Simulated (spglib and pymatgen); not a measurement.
**Rb2O in R-3m**

```cif
data_O3Rb6
_chemical_formula_sum 'Rb6 O3'
_space_group_name_H-M_alt 'R-3m :H'
_space_group_IT_number 166
_space_group_name_Hall '-R 3 2"'
_cell_length_a 4.32498
_cell_length_b 4.32498
_cell_length_c 17.81696
_cell_angle_alpha 90.000
_cell_angle_beta 90.000
_cell_angle_gamma 120.000
loop_
_atom_site_label
_atom_site_type_symbol
_atom_site_symmetry_multiplicity
_atom_site_Wyckoff_symbol
_atom_site_fract_x
_atom_site_fract_y
_atom_site_fract_z
_atom_site_occupancy
Rb1 Rb 6 c 0.00000 0.00000 0.26180 1
O1 O 3 a 0.00000 0.00000 0.00000 1
```

### Question
Decompose the zone-centre vibrations into irreducible representations and say which are IR or Raman active.

### Answer
Point group -3m, 3 atoms in the primitive cell, 9 modes. Γ = A1g + Eg + 2A2u + 2Eu. Acoustic: A2u + Eu. IR active: A2u + Eu. Raman active: A1g + Eg. Silent: none. (Labels as in phonopy's character tables, standard setting.)

Structure: Materials Project mp-753746, relaxed with DFT. Analysis: spglib and pymatgen, 0.01 Å.
